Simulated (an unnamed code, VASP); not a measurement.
# Cross-check of RbHPd between VASP and the unnamed code, part 2 of 2

Aim: how closely do two programs agree when they are given the same cell, functional and k mesh? The cell is generated by rule, not measured, and may not be a known phase. The cell is taken from a series of runs on this material, whose earlier steps may have relaxed, scaled, displaced or heated it; both programs get it as it stands.

VASP 6.6.1 and the unnamed code.

So far: The structure; VASP: zone-centre phonons, PBEsol.

The structure was built from a prototype and need not be the compound's stable phase.

### Step 3. The unnamed code: zone-centre phonons, PBEsol

Level of this step: the unnamed code beside VASP: Kohn-Sham DFT, plane waves, PBEsol (unnamed code).

The unnamed code runs on its default PAW (the set named soft_2) files.

The same cell, functional, mesh and smearing now go to the unnamed code, which takes its cutoff from its data sets.

Contents of input.yaml:

```yaml
crystal:
  lattice:
    - [2.9691684273, 0.0, 0.0]
    - [0.0, 2.9691684273, 0.0]
    - [0.0, 0.0, 5.4384714041]
  atoms:
    - { symbol: Rb, position: [0.5, 0.5, 0.5] }
    - { symbol: H, position: [0.5, 0.5, 0.0] }
    - { symbol: Pd, position: [0.0, 0.0, 0.0] }
kpoints:
  mp_grid: { grid: [16, 16, 8] }
hamiltonian:
  xc: pbesol
scf:
  occupations: { method: methfessel_paxton, width: 0.2 }
output:
  eigenvalues: true
phonons:
  method: dfpt
```

Launch:

```bash
$ dft run input.yaml --threads 8 --pin off --max-ram 14336MiB --backend cpu --events-out ev --progress --plain --runs-dir out
```

Numbers of over 12 decimals in the logs are rounded to 6 here.

The log of the run:

```text
zone centre: on kpoints.mp_grid the ground state, and the responses unless they are solved on pairs of k-points, stand on 405 of the mesh's 2048 k-points, reduced under 8 symmetry operations, with k and −k counted as one. Each operation leaves every solved displacement unchanged or reverses it
Engine: dft, x86_64-unknown-linux-gnu
Pseudopotentials: kind: paw
Pseudopotential: Rb, paw, valence charge 9, recommended cutoff 420 eV (normal), Rb.paw
Pseudopotential: H, paw, valence charge 1, recommended cutoff 420 eV (normal), H.paw
Pseudopotential: Pd, paw, valence charge 18, recommended cutoff 420 eV (normal), Pd.paw
Functional definition: PBEsol
  exchange = pbesol_x
  correlation = pbesol_c
Crystal: 3 atoms, lattice volume = 47.945 Å³
Basis set: ecut = 420 eV, 927 PW (Γ), exchange–correlation on 40×40×80 points (8 copies of the dense FFT grid, shifted against one another)
Bands: 18, of which v1, the nominal top of the filled ones, is band 14 counted from 1 (13 counted from 0)
Symmetry: 16 space group operations
k-points: 405 of 2048 (irreducible under 8 space group operations)
Non-local potential: Rb, projectors of the file, l = 0: 3, l = 1: 2, l = 2: 2
Non-local potential: H, projectors of the file, l = 0: 2, l = 1: 1
Non-local potential: Pd, projectors of the file, l = 0: 2, l = 1: 2, l = 2: 2, l = 3: 1
PAW form: soft (Blöchl's): semilocal exchange-correlation on the pseudo side does not see the compensation charge
PAW frozen core: Rb, regenerated for the run's functional, and the local potential with it (the file was generated under x = pbe(κ = 0.804, μ = 0.219515), c = pbe(β = 0.066725))
PAW frozen core: Pd, regenerated for the run's functional, and the local potential with it (the file was generated under x = pbe(κ = 0.804, μ = 0.219515), c = pbe(β = 0.066725))
PAW one-centre angular grid: Rb, 110 points (default); XC on 64 Gauss nodes
PAW one-centre angular grid: H, 110 points (default); XC on 64 Gauss nodes
PAW one-centre angular grid: Pd, 590 points (default); XC on 64 Gauss nodes
Initial density: superposition of atomic densities (neutral atoms: chi_scale 0, normalization atom), corrected by the library's trained network
Initial wavefunctions: pseudopotential atomic-orbital guess
Functional: x = pbesol(κ = 0.804, μ = 0.123457), c = pbesol(β = 0.046)
SCF iter   1: F=—  HF=-10138.951567 eV  |F-HF|=—  |Δ(HF+E_count)|=         —  Δρ=8.35e-3  dr2=5.09e-2  ethr=1.77e-3  ⟨swp⟩=5.3  Hψ=37459  notcnv=0
preconditioner: auto → Kerker (q_TF=auto, 2.494 Å⁻¹)  [metal: Δε(μ)=0.028 eV  Ē_g=9.693 eV  σ=0.200 eV  W_gap=0.12  n_scr=16 (ndim 8)  ℏωp=22.8 eV  f_vac=0.000  D(μ)=0.47/eV (n_scr^D=2)]
SCF iter   2: F=—  HF=-10138.943924 eV  |F-HF|=—  |Δ(HF+E_count)|=   7.64e-3  S|Δr|=    0.00e0  Δρ=3.18e-3  dr2=9.75e-3  ethr=1.82e-4  ⟨swp⟩=2.2  Hψ=12571  notcnv=0
SCF iter   3: F=—  HF=-10138.942534 eV  |F-HF|=—  |Δ(HF+E_count)|=   1.39e-3  S|Δr|=    0.00e0  Δρ=1.65e-3  dr2=4.74e-3  ethr=3.48e-5  ⟨swp⟩=1.0  Hψ=7294  notcnv=0
SCF iter   4: F=—  HF=-10138.941332 eV  |F-HF|=—  |Δ(HF+E_count)|=   1.20e-3  S|Δr|=    0.00e0  Δρ=6.60e-4  dr2=4.28e-4  ethr=1.69e-5  ⟨swp⟩=2.0  Hψ=8719  notcnv=0
SCF iter   5: F=—  HF=-10138.941195 eV  |F-HF|=—  |Δ(HF+E_count)|=   1.38e-4  S|Δr|=    0.00e0  Δρ=2.32e-4  dr2=4.50e-5  ethr=1.53e-6  ⟨swp⟩=2.1  Hψ=9867  notcnv=0
SCF iter   6: F=—  HF=-10138.941189 eV  |F-HF|=—  |Δ(HF+E_count)|=   5.11e-6  S|Δr|=    0.00e0  Δρ=6.42e-5  dr2=2.95e-6  ethr=1.61e-7  ⟨swp⟩=2.3  Hψ=10148  notcnv=0
SCF iter   7: F=—  HF=-10138.941187 eV  |F-HF|=—  |Δ(HF+E_count)|=   2.38e-6  S|Δr|=    0.00e0  Δρ=1.18e-5  dr2=6.53e-8  ethr=1.05e-8  ⟨swp⟩=2.3  Hψ=9607  notcnv=0
SCF iter   8: F=—  HF=-10138.941187 eV  |F-HF|=—  |Δ(HF+E_count)|=   7.63e-9  S|Δr|=    0.00e0  Δρ=1.65e-6  dr2=1.06e-9  ethr=2.33e-10  ⟨swp⟩=2.1  Hψ=9942  notcnv=0
SCF iter   9: F=—  HF=-10138.941187 eV  |F-HF|=—  |Δ(HF+E_count)|=  4.13e-10  S|Δr|=    0.00e0  Δρ=3.44e-7  dr2=4.92e-11  ethr=3.78e-12  ⟨swp⟩=2.5  Hψ=11158  notcnv=0
SCF iter  10: F=-10138.941187 eV  HF=-10138.941187 eV  |F-HF|=0.00e0  |Δ(HF+E_count)|=  1.46e-11  S|Δr|=    0.00e0  Δρ=7.50e-8  dr2=2.92e-12  ethr=1.00e-12  ⟨swp⟩=6.0  Hψ=32520  notcnv=0
the search or the solves at the SCF's close seem to have found levels that the self-consistency loop had missed (the run counts 3). By its estimate they hold under 1e-12 electrons; where the run keeps them, the occupations were computed again with them
SCF 1 converged in 10 iterations: F = -10138.941187 eV  dr2 = 2.92e-12
  greatest PAW one-centre occupation: 0.999 electrons in one spin orbital (limit 2), on the Pd atom at site 2 (counted from 0), in its partial waves of l = 0
DFPT response loops at Γ: preconditioner auto → Kerker (q_TF=auto, 2.494 Å⁻¹) (partly filled bands, converged f_vac=0.000); β = 1.00, the filter's whole step (`scf.mixing.beta` (0.50) is not read by the response loops under this deck's `scf.mixing.preconditioner`; to damp them name `kerker` or `kerker_dos`, under which they read `scf.mixing.beta`, and type it under 1.00, their step now; both keys bind the ground state too); Broyden in place of MSR1
SCF converged after 10 iterations
Stability not checked: this state was not tested for a lower state beside it, because cold or Methfessel-Paxton smearing, or corrected tetrahedra, fill the levels in a way that the test cannot read (fill_not_monotonic; see scf.lower_state_search)
Free energy (F): -10138.941187 eV
Harris-Foulkes:  -10138.941187 eV  (|F-HF|=0.00e0)
Internal energy: -10138.941610 eV  (E = F + TS)
E sigma→0 (E₀):  -10138.941293 eV
Entropy (-TS):   0.000423 eV (0.141 meV/atom)
Fermi energy:    12.362569 eV
Step filling:    the computed levels leave a gap of 0.0173 eV = 0.1 smearing widths at the electron count; against every level under it full and every level over it empty, smearing changes F+E_penalty+E_count by -0.036 meV and its σ→0 estimate by -0.142 meV
--- Per-component energies (eV) ---
  E_band       = -300.306445
  E_kinetic    = 722.366107
  E_local      = -3227.298360  (includes V_loc(G=0)·N_el)
  E_nonlocal   = 395.999452
  E_hartree    = 1269.115743
  E_xc         = -306.535217
  E_vxc        = -360.060051  (∫ρ·V_xc dr)
  E_paw        = -6255.303930  (= ΣΔE_a)
  E_vpaw       = -369.544368  (= ΣTr[D̂ρ^β])
  E_aug_tail   = -0.000772  (compensation charges beyond the density's cutoff)
  E_ewald      = -2737.710827
  E_core_change = 0.426195  (= ΣΔE_core)
  E_smearing   = 0.000423  (= −TS)
  E_closure    = -0.000000  (closes the sum)
  Σ components = -10138.941187   (vs F -10138.941187, Δ=0.00e0)
--- Band table (eV; the first three rows and the last of 405) ---
  k-point 0: bands = [... 10 lower, 8.7844, 10.1629, 10.1629, 10.6128, 13.5800, 14.2876, 14.7055, 19.5950]
  k-point 1: bands = [... 10 lower, 8.8545, 10.1707, 10.1707, 10.6129, 13.1214, 14.4206, 14.6916, 19.4947]
  k-point 2: bands = [... 10 lower, 9.0733, 10.1896, 10.1896, 10.6131, 12.2438, 14.4817, 14.6584, 19.3105]
  k-point 404: bands = [... 10 lower, 9.1585, 9.8723, 11.3183, 11.3797, 13.6099, 13.6099, 15.8792, 17.8141]
--- Phonons (Γ-DFPT): 6 representative perturbations + reference, on 405 of 2048 k-points (Σ response iterations 20) ---
  k mesh reduced under 8 symmetry operations, with k and −k counted as one. Each operation leaves every solved displacement unchanged or reverses it
  ASR residual: 7.404e-5 → 0.000e0 eV/Å²; symmetrization residual: 4.008e-7 eV/Å²
  ASR residual per site (eV/Å²): 4.30e-5 2.32e-5 7.40e-5
  Γ frequencies (cm⁻¹): -525.81 -525.81 0.00 0.00 0.00 49.07 49.07 123.04 957.90
  non-analytic LO–TO correction: not included (Born effective charges unavailable; polar crystals: no LO–TO splitting at Γ)
```

Wall time 26 s (8 threads of Intel Xeon Platinum 8259CL at 2.50GHz (Skylake/Cascade Lake), shared host); peak memory 1.2 GiB.

### Step 4. Differences

Known differences besides the potentials themselves: the data sets hold 28 valence electrons in the unnamed code (on its default PAW (the set named soft_2) files) and 20 in VASP; the cutoff is 420 eV in the unnamed code and 500 eV in VASP; the unnamed code makes its cores anew for this functional, VASP keeps those of its PBE data sets. Total energies have different zeros and are not compared.

Compared:

| quantity | unnamed code | VASP | difference |
| --- | --- | --- | --- |
| optical mode 1 to 2 (imaginary, printed as negative) (cm⁻¹) | -525.8 | -524.9 | -0.9 |
| optical mode 3 to 4 (cm⁻¹) | 49.1 | 49.6 | -0.5 |
| optical mode 5 (cm⁻¹) | 123.0 | 124.5 | -1.17 % |
| optical mode 6 (cm⁻¹) | 957.9 | 963.7 | -0.60 % |

Modes are paired by rising frequency, not by their patterns, so a pair may set unlike modes beside each other; they are those without the splitting of longitudinal modes.

### Step 5. What came out

```yaml
r_m_s_difference_of_the_optical_zone_centre_modes_each_program_s_sorted_by_frequency_zone_centre_phonons_pbesol: 2.5 cm⁻¹
difference_in_optical_mode_5_zone_centre_phonons_pbesol: -1.2 %
```

In words: The r.m.s. difference of the optical zone-centre modes, each program's sorted by frequency is 2.5 cm⁻¹ (zone-centre phonons, PBEsol). The data sets hold unlike numbers of valence electrons (28 in the unnamed code and 20 in VASP), so part of the differences may come from the potentials. Among the rows given in per cent, the largest difference of the zone-centre phonons, PBEsol pair is in optical mode 5, -1.2 %. Such differences can come from data sets, numerical settings and the points named under the comparisons, not from the functional's error against experiment.

[Lines on the potential files, build, host, timing and source positions are cut from VASP's logs without a mark.]

[Logs are printed without paths, hosts, clocks, repeated set-up lines and the standing remarks that a program may print on its own settings, such as how far it seeks lower states.]

[Hosts, paths, dates, database ids (printed as entryN), source tags and the programs' standing remarks are cut or masked in the printed files.]

[VASP runs that did not converge can be left out without a line of their own.]
